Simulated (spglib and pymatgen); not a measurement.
**SmYCo4 in F-43m**

```cif
data_Co16Sm4Y4
_chemical_formula_sum 'Sm4 Y4 Co16'
_space_group_name_H-M_alt 'F-43m'
_space_group_IT_number 216
_space_group_name_Hall 'F -4 2 3'
_cell_length_a 7.20977
_cell_length_b 7.20977
_cell_length_c 7.20977
_cell_angle_alpha 90.000
_cell_angle_beta 90.000
_cell_angle_gamma 90.000
loop_
_atom_site_label
_atom_site_type_symbol
_atom_site_symmetry_multiplicity
_atom_site_Wyckoff_symbol
_atom_site_fract_x
_atom_site_fract_y
_atom_site_fract_z
_atom_site_occupancy
Sm1 Sm 4 c 0.25000 0.25000 0.25000 1
Y1 Y 4 b 0.50000 0.50000 0.50000 1
Co1 Co 16 e 0.87487 0.87487 0.87487 1
```

### Question
Do the factor-group analysis of the Γ-point phonons.

### Answer
Point group -43m, 6 atoms in the primitive cell, 18 modes. Γ = A1 + E + T1 + 4T2. Acoustic: T2. IR active: 3T2. Raman active: A1 + E + 3T2. Silent: T1. (Labels as in phonopy's character tables, standard setting.)

Structure: Materials Project mp-1219005, relaxed with DFT. Worked out with spglib and pymatgen to 0.01 Å.
